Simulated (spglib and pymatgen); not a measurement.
Gd(BC)2: one structure

The cell below is in an arbitrary setting: basis, origin, orientation and order of atoms are not standard.

```cif
data_C4B4Gd2
_chemical_formula_sum 'B4 C4 Gd2'
_space_group_name_H-M_alt 'P 1'
_space_group_IT_number 1
_cell_length_a 6.48306
_cell_length_b 7.56261
_cell_length_c 5.34757
_cell_angle_alpha 45.000
_cell_angle_beta 34.426
_cell_angle_gamma 54.320
loop_
_space_group_symop_operation_xyz
  'x, y, z'
loop_
_atom_site_label
_atom_site_type_symbol
_atom_site_fract_x
_atom_site_fract_y
_atom_site_fract_z
_atom_site_occupancy
B1 B 0.42988 0.73890 0.10738 1
B2 B 0.42988 0.23890 0.83402 1
B3 B 0.42988 0.96554 0.38074 1
B4 B 0.42988 0.46554 0.10738 1
C1 C 0.42988 0.94020 0.10738 1
C2 C 0.42988 0.76424 0.78334 1
C3 C 0.42988 0.26424 0.10738 1
C4 C 0.42988 0.44020 0.43142 1
Gd1 Gd 0.92988 0.10222 0.10738 1
Gd2 Gd 0.92988 0.60222 0.10738 1
```

Task: Determine the space group and list the independent atoms.

Result: Tetragonal, point group 4/mmm, Pearson symbol tP10; the primitive cell holds 10 atoms. Sites, in one of the equivalent choices of origin:

Space group P4/mbm (No. 127); a = 5.348 Å, b = 5.348 Å, c = 3.665 Å, α = 90.00°, β = 90.00°, γ = 90.00°

```csv
atom,site,symmetry,x,y,z
Gd,2a,4/m..,0.0000,0.0000,0.0000
B,4h,m.2m,0.3633,0.1367,0.5000
C,4h,m.2m,0.1620,0.3380,0.5000
```

Coordinates from mp-1080176 of the Materials Project (computed, not measured). Analysis: spglib and pymatgen, 0.01 Å.
